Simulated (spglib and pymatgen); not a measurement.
In(MoSe)$_{3}$ in P6₃/m

```cif
data_In2Mo6Se6
_chemical_formula_sum 'In2 Mo6 Se6'
_space_group_name_H-M_alt 'P63/m'
_space_group_IT_number 176
_space_group_name_Hall '-P 6c'
_cell_length_a 9.20762
_cell_length_b 9.20762
_cell_length_c 4.51345
_cell_angle_alpha 90.000
_cell_angle_beta 90.000
_cell_angle_gamma 120.000
loop_
_atom_site_label
_atom_site_type_symbol
_atom_site_symmetry_multiplicity
_atom_site_Wyckoff_symbol
_atom_site_fract_x
_atom_site_fract_y
_atom_site_fract_z
_atom_site_occupancy
In1 In 2 c 0.33333 0.66667 0.25000 1
Mo1 Mo 6 h 0.01736 0.17457 0.25000 1
Se1 Se 6 h 0.34865 0.31436 0.25000 1
```

Q: What layers does a cut along (001) meet, and what is the surface unit cell?

A: Surface mesh 9.208 Å × 9.208 Å, angle 120.0°, area 73.42 Å². The stacking repeats (up to a lateral shift) every 4.513 Å. Layers (atoms within 0.1 Å grouped), per mesh:

| layer | height (Å) | atoms | gap to next (Å) |
|---|---|---|---|
| 1 | 0.00 | In Mo3 Se3 | 2.26 |
| 2 | 2.26 | In Mo3 Se3 | 2.26 |

Structure: Materials Project mp-20152, relaxed with DFT. By spglib and pymatgen, symprec 0.01 Å.
